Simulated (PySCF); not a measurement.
Gas-phase reaction: MgH2 + F2 → Mg + 2 HF

Method: PySCF energies (xtb for GFN2) plus ideal-gas RRHO corrections (1 bar). † marks an energy on the PBE0/def2-TZVP geometry and frequencies; other levels use their own. MP2 and CCSD(T) freeze the core. All species are closed-shell singlets. B3LYP is the form with VWN-RPA correlation. For Mg the outer core is correlated in a valence basis, which is rough. MgH2: computed as isolated molecules; such fragments, hydroxides, amides, oligomers or adducts are transient or little studied in the gas. MP2 isn't extrapolated to the basis-set limit. CCSD(T) isn't extrapolated to the basis-set limit.

| level | ΔH°(298 K), kJ |
|---|---|
| B3LYP/def2-TZVP† | -527 |
| CCSD(T)/def2-SVP† | … |
| CCSD(T)/def2-TZVPP† | -558 |
| GFN2-xTB | … |
| HF/def2-TZVP† | … |
| M06-2X/def2-TZVP† | -573 |
| MP2/def2-SVP† | … |
| MP2/def2-TZVPP† | -588 |
| PBE/def2-TZVP† | -506 |
| PBE0/def2-SVP† | -501 |
| ωB97M-V/def2-TZVP† | -535 |

### Question
Some entries are withheld; supply them.

### Answer

- CCSD(T)/def2-SVP†, ΔH°(298 K), kJ: -529
- GFN2-xTB, ΔH°(298 K), kJ: -76
- HF/def2-TZVP†, ΔH°(298 K), kJ: -590
- MP2/def2-SVP†, ΔH°(298 K), kJ: -548
